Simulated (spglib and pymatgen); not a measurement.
## EuSi$_{3}$Ni: a form to analyse

```
CELL_PARAMETERS angstrom
     -2.06472     2.06472     4.78772
      2.06472    -2.06472     4.78772
      2.06472     2.06472    -4.78772
ATOMIC_POSITIONS crystal
  Eu 0.98565 0.98565 0.00000
  Si 0.74091 0.24091 0.50000
  Si 0.24091 0.74091 0.50000
  Si 0.39658 0.39658 0.00000
  Ni 0.63595 0.63595 0.00000
```

Question: Give the reciprocal lattice vectors (with 2π) and the volume of the Brillouin zone.

Answer: rows in 1/Å:
```
0.0000  1.5216  0.6562
1.5216  0.0000  0.6562
1.5216  1.5216  0.0000
```

Zone volume 3.038 Å⁻³.

Question: Reduce the Γ-centred 16×16×16 Monkhorst–Pack mesh by symmetry and time reversal: how many points are left?

Answer: 349 of 4096.

The structure is the DFT-relaxed one (GGA, GGA+U or r2SCAN) of Materials Project entry mp-1225162. (spglib and pymatgen; tolerance 0.01 Å.)
